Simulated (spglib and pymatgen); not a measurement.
# CePt4Rh: one structure

An unreduced description of a crystal follows.

```xyz
6
Lattice="2.6850 4.6505 4.4361 2.6850 4.6505 0.0000 -5.3699 0.0000 -4.4361" Properties=species:S:1:pos:R:3 pbc="T T T"
Ce     0.9803     3.4864    -0.6503
Pt    -3.0417     1.1643    -2.8684
Pt    -1.7047     5.0366    -0.6503
Pt     2.3174     5.8148     1.5677
Pt    -1.7047     3.4802    -2.8684
Rh    -1.7047     1.9362    -0.6504
```

Reduce this cell to its standard setting and name the space group.

Hexagonal, point group -6m2, Pearson symbol hP6; the primitive cell holds 6 atoms. Sites, in one of the equivalent choices of origin:

Space group P-6m2 (No. 187); a = b = 5.3699 Å, c = 4.4361 Å, α = β = 90.00°, γ = 120.00°

| atom | site | symmetry | x | y | z |
|---|---|---|---|---|---|
| Ce | 1a | -6m2 | 0.0000 | 0.0000 | 0.0000 |
| Rh | 1c | -6m2 | 0.3333 | 0.6667 | 0.0000 |
| Pt | 1e | -6m2 | 0.6667 | 0.3333 | 0.0000 |
| Pt | 3k | mm2 | 0.0013 | 0.5007 | 0.5000 |

The structure is the DFT-relaxed one (GGA, GGA+U or r2SCAN) of Materials Project entry mp-1226629. (spglib and pymatgen; tolerance 0.01 Å.)
